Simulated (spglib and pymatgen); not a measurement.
```yaml
crystal:
  lattice:
    - [4.02235, -4.46040, 0.00000]
    - [4.02235, 4.46040, 0.00000]
    - [-0.71611, 0.00000, 3.89842]
  atoms:
    - { symbol: Mn, position: [0.00000, 0.00000, 0.00000] }
    - { symbol: H, position: [0.22551, 0.61003, 0.85566] }
    - { symbol: H, position: [0.77449, 0.38997, 0.14434] }
    - { symbol: H, position: [0.38997, 0.77449, 0.14434] }
    - { symbol: H, position: [0.61003, 0.22551, 0.85566] }
    - { symbol: Br, position: [0.75863, 0.75863, 0.42343] }
    - { symbol: Br, position: [0.24137, 0.24137, 0.57657] }
    - { symbol: O, position: [0.75801, 0.24199, 0.00000] }
    - { symbol: O, position: [0.24199, 0.75801, 0.00000] }
```

Problem. Reduce this cell to its standard setting and name the space group.

Solution. Monoclinic, point group 2/m, Pearson symbol mS18; the primitive cell holds 9 atoms. Sites, in one of the equivalent choices of origin:

Space group C2/m (No. 12); a = 8.045 Å, b = 8.921 Å, c = 3.964 Å, α = γ = 90.00°, β = 100.41°

| atom | site | symmetry | x | y | z |
|---|---|---|---|---|---|
| Mn | 2a | 2/m | 0.0000 | 0.0000 | 0.0000 |
| H | 8j | 1 | 0.0822 | 0.3077 | 0.1443 |
| Br | 4i | m | 0.2414 | 0.0000 | 0.5766 |
| O | 4g | 2 | 0.0000 | 0.2420 | 0.0000 |

The structure is the DFT-relaxed one (GGA, GGA+U or r2SCAN) of Materials Project entry mp-24129. (spglib and pymatgen; tolerance 0.01 Å.)
